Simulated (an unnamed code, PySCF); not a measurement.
HfOBr, SMILES [O]=[Hf][Br] (connectivity only; charge and spin as stated), neutral, multiplicity 2. Atoms are numbered in the order given.

```xyz
3

Hf     0.1496     0.6822     0.0000
O     -1.4202     1.4487     0.0000
Br    -0.0450    -1.8410     0.0000
```
Charge 0, spin multiplicity 2.

Geometry optimised at B3LYP-D3(BJ)/def2-TZVP. The spin state was assumed, not searched. The def2 effective core potentials stand for the cores of Hf; spin–orbit coupling is left out.

Two levels are set side by side: PBE-D3(BJ)/def2-TZVP (unnamed code) and B3LYP-D3(BJ)/def2-TZVP (unnamed code). Each level has its own optimised geometry; the coordinates shown are those of the second. Frequencies come from the Hessian of PySCF at each geometry. Differences are taken from unrounded values.

```csv
quantity,B3LYP-D3(BJ)
mean bond length (Å),2.139
bond Hf1–O2 (Å),1.747
bond Hf1–Br3 (Å),2.531
highest harmonic wavenumber (cm⁻¹),944
mean harmonic wavenumber (cm⁻¹),443
zero-point energy (kcal/mol),1.90
```

Question: What does PBE-D3(BJ) give, and how far is it from B3LYP-D3(BJ)? (Estimate from the structure and the level; the computed values follow.)

Answer: 
```csv
quantity,PBE-D3(BJ),PBE-D3(BJ) minus B3LYP-D3(BJ)
mean bond length (Å),2.134,-0.005
bond Hf1–O2 (Å),1.753,0.006
bond Hf1–Br3 (Å),2.515,-0.016
highest harmonic wavenumber (cm⁻¹),920,-25
mean harmonic wavenumber (cm⁻¹),437,-7
zero-point energy (kcal/mol),1.87,-0.03
```
